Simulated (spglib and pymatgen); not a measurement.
# Al2CoCl8: a form to analyse

Space group C2/c (No. 15); a = 17.0661 Å, b = 7.9535 Å, c = 11.5083 Å, α = 90.00°, β = 131.19°, γ = 90.00°

```tsv
atom	site	symmetry	x	y	z
Al	8f	1	0.0816	0.2459	0.5307
Co	4e	2	0.0000	0.0099	0.2500
Cl	8f	1	0.1597	0.5345	0.0580
Cl	8f	1	0.1451	0.0186	0.5096
Cl	8f	1	0.4159	0.2794	0.2804
Cl	8f	1	0.0731	0.2262	0.1930
```

Problem. Treat the ions as point charges Al +3, Co +2, Cl -1: what are the Madelung potentials and the lattice sum per formula unit?

Solution. Ewald energy -130.16 eV per Al2CoCl8 (-12558 kJ/mol). Potentials: Al (8f) -23.03 V, Co (4e) -14.98 V, Cl (8f at 0.160, 0.535, 0.058) 9.72 V, Cl (8f at 0.145, 0.019, 0.510) 12.02 V, Cl (8f at 0.416, 0.279, 0.280) 11.38 V, Cl (8f at 0.073, 0.226, 0.193) 12.98 V (zero of potential: the cell average). This is the point-charge term alone, without repulsion, polarisation or covalency.

Structure: Materials Project mp-540759, relaxed with DFT. By spglib and pymatgen, symprec 0.01 Å.
